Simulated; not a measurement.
Input and output of a self-consistent single point for ZnBr2 (R-3m, 3 atoms in the cell) (unnamed code)

Level of theory: HSE06, default PAW files made with PBE (plane waves; the unnamed code).

Input as run:

Input for the unnamed code:
```yaml
crystal:
  lattice:
    - [1.934383, 1.116816, 7.468209]
    - [-1.934383, 1.116816, 7.468209]
    - [0.000000, -2.233632, 7.468209]
  atoms:
    - { symbol: Zn, position_ang: [0.000000, 0.000000, 0.000000] }
    - { symbol: Br, position_ang: [-0.000000, -0.000000, 5.966800] }
    - { symbol: Br, position_ang: [0.000000, -0.000000, 16.437827] }
basis:
  ecutwfc: 420.0 eV
kpoints:
  mp_grid: { grid: [4, 4, 4] }
hamiltonian:
  xc: hse06
  pseudopotentials: { kind: paw }
scf:
  occupations: { method: gaussian, width: 0.05 eV }
output:
  forces: true
  eigenvalues: true
  stress: true
```

Output, abridged:

```
WARN output.stress: scf.convergence.dr2_threshold = 1e-7 eV (the SCF's general default) is looser than the 3e-10 eV advised for a printed stress (1e-10 eV for …
WARN output.stress: scf.exx.energy_threshold = 1e-6 eV is looser than the 3e-8 eV advised for a stress under a hybrid functional (1e-8 eV for each atom of the …
WARN dft: RAYON_NUM_THREADS=1 ignored (pool sized by the plan → 1); use --threads N
basis.fft_grid_basis auto: the FFT boxes are laid along the combinations [[1, 0, -1], [0, 1, -1], [0, 0, 1]] of the cell's own vectors, 3.869, 3.869 and 7.795 …
Pseudopotentials: kind: paw
Pseudopotential: Zn, paw, valence charge 12
Pseudopotential: Br, paw, valence charge 7
Crystal: 3 atoms, lattice volume = 96.804 Å³
Basis set: ecut = 420 eV, 1897 PW (Γ), FFT grids on a1−a3, a2−a3, a3, exchange–correlation on 54×54×108 points (8 copies of the dense FFT grid, shifted against one another)
Bands: 17, of which v1, the nominal top of the filled ones, is band 13 counted from 1 (12 counted from 0)
Symmetry: 12 space group operations
Space group: R-3m (ITA 166), of the structure as read, at distance tolerance 4.6e-5 Å
k-points: 13 of 64
PAW frozen core: Zn, regenerated for the run's functional, and the local potential with it
PAW frozen core: Br, regenerated for the run's functional, and the local potential with it
Initial density: superposition of atomic densities (neutral atoms: chi_scale 0, normalization atom), corrected by the library's trained network
Initial wavefunctions: pseudopotential atomic-orbital guess
Eigensolver: davidson
Functional: x = pbe(κ = 0.804, μ = 0.2195149727645171), c = pbe(β = 0.06672455060314922), warm-up for x = pbe(κ = 0.804, μ = 0.2195149727645171) + 0.25 (exact − pbe) at short range (hse, ω = 0.20786987370883472 Å⁻¹), c = pbe(β = [...]
   [... inner SCF lines left out ...]
SCF 1 stopped early in 2 iterations: F = -8887.808461 eV  dr2 = 4.41e-4
Functional: x = pbe(κ = 0.804, μ = 0.2195149727645171) + 0.25 (exact − pbe) at short range (hse, ω = 0.20786987370883472 Å⁻¹), c = pbe(β = 0.06672455060314922); HSE06 as pw.x's `hse` composes it (authors' and Libxc's form: `xc: wpbeh`)
Exchange kernel: α = 0.2500, screened, ω = 0.2079 Å⁻¹, Wigner–Seitz truncation, v(0) = 1032.9558 eV·Å³, q-mesh 4×4×4, nearest image of the exchange supercell L = 15.48 Å, pair-density grid 24×24×50, without the augmentation charges, whose exchange [...]
SCF 2 stopped early in 6 iterations: F = -8891.739399 eV  dr2 = 3.41e-6
hybrid outer 1: dexx = +1.622e-2 eV, tail = 5.91e-5 eV
Exchange kernel: α = 0.2500, screened, ω = 0.2079 Å⁻¹, Wigner–Seitz truncation, v(0) = 1032.9558 eV·Å³, q-mesh 4×4×4, nearest image of the exchange supercell L = 15.48 Å, pair-density grid 24×24×50, without the augmentation charges, whose exchange [...]
SCF 3 converged in 7 iterations: F = -8891.739113 eV  dr2 = 2.02e-10
hybrid outer 2: dexx = +1.170e-6 eV, tail = 2.69e-8 eV, Δε = 5.86e-3 eV (about 1.37e-4 eV left of the loop's levels), ΔF = 4.02e-3 eV/Å (tail 7.72e-4)
hybrid SCF converged: 2 outer / 13 inner (+2 warm-up), last move |dexx| = 1.17e-6 eV, tail = 2.69e-8 eV
Stability not checked (fock_operator)
Free energy (F): -8891.739113 eV
Frozen-core exchange: fock
Harris-Foulkes:  -8891.739113 eV  (|F-HF|=1.82e-11)
Internal energy: -8891.739113 eV  (E = F + TS)
E sigma→0 (E₀):  -8891.739113 eV
Fermi energy:    2.483665 eV
--- Per-component energies (eV) ---
  E_band       = -137.640079
  E_kinetic    = 393.453755
  E_local      = -3380.938266  (includes V_loc(G=0)·N_el)
  E_nonlocal   = 763.051145
  E_hartree    = 1412.665264
  E_xc         = -522.589460
  E_vxc        = -204.396416  (∫ρ·V_xc dr)
  E_exx        = -68.020479  (= α·E_x^exact, valence–valence)
  E_paw        = -6405.808303  (= ΣΔE_a)
  E_vpaw       = -398.099838  (= ΣTr[D̂ρ^β])
  E_aug_tail   = -0.000361  (compensation charges beyond the density's cutoff)
  E_ewald      = -1083.466640
  E_core_change = -0.085769  (= ΣΔE_core)
  E_smearing   = -0.000000  (= −TS)
  E_closure    = 0.000000  (closes the sum)
  Σ components = -8891.739113   (vs F -8891.739113, Δ=0.00e0)
--- Forces (eV/Å), atoms counted from 1 ---
  atom   1  Zn    -0.00000000    -0.00000000    -0.00000000
  atom   2  Br     0.00000000    -0.00000000     0.42092381
  atom   3  Br    -0.00000000     0.00000000    -0.42092381
  max |Σ_I F_I| component: 9.09e-31 eV/Å
--- Stress (GPa, compression-positive) ---
       -2.469490       0.000000       0.000000
        0.000000      -2.469490       0.000000
        0.000000       0.000000      -2.142129
  P = ⅓ Tr σ = -2.3604 GPa (-23.604 kbar)
  The stress holds the Pulay correction. Without it, at fixed plane waves, as pw.x and ABINIT print it: P = -2.4418 GPa
--- Band table (eV; the first three rows and the last of 13) ---
  k-point 0: bands = ["-14.5960", "-13.9656", "-6.8262", "-6.8262", "-6.7025", "-6.6073", "-6.6073", "-3.1739", "-0.1341", "0.1130", "0.1130", "0.2613", "0.2613", "4.6788", "7.0710", "9.5101", "9.5408"]
  k-point 1: bands = ["-14.3036", "-13.8582", "-6.7993", "-6.7565", "-6.6481", "-6.6311", "-6.5942", "-3.1773", "-1.6947", "-0.8765", "-0.5937", "-0.0604", "0.2712", "5.6975", "7.8156", "9.2734", "10.2809"]
  k-point 2: bands = ["-13.9087", "-13.8142", "-6.7925", "-6.7110", "-6.6466", "-6.5587", "-6.5564", "-3.7126", "-2.7600", "-1.1386", "-1.0785", "-0.1502", "0.1307", "5.0853", "8.0757", "9.7035", "9.7505"]
  k-point 12: bands = ["-14.5839", "-13.9815", "-6.8262", "-6.8262", "-6.7001", "-6.6073", "-6.6073", "-3.0263", "-0.4872", "0.1045", "0.1045", "0.2693", "0.2693", "5.2197", "6.9678", "9.2259", "9.5667"]
```

The run converged, with 15 iterations in all over 3 SCF loops.

The starting cell comes from a database of computed structures (which also holds hypothetical and non-ambient phases and stackings), without a prior relaxation at this level. Its lattice was rescaled by a random factor within 2.5 % of one. The unnamed code's pressure includes its estimate of the finite-basis (Pulay) stress.

Cost on one core of a shared machine: roughly 2 min.
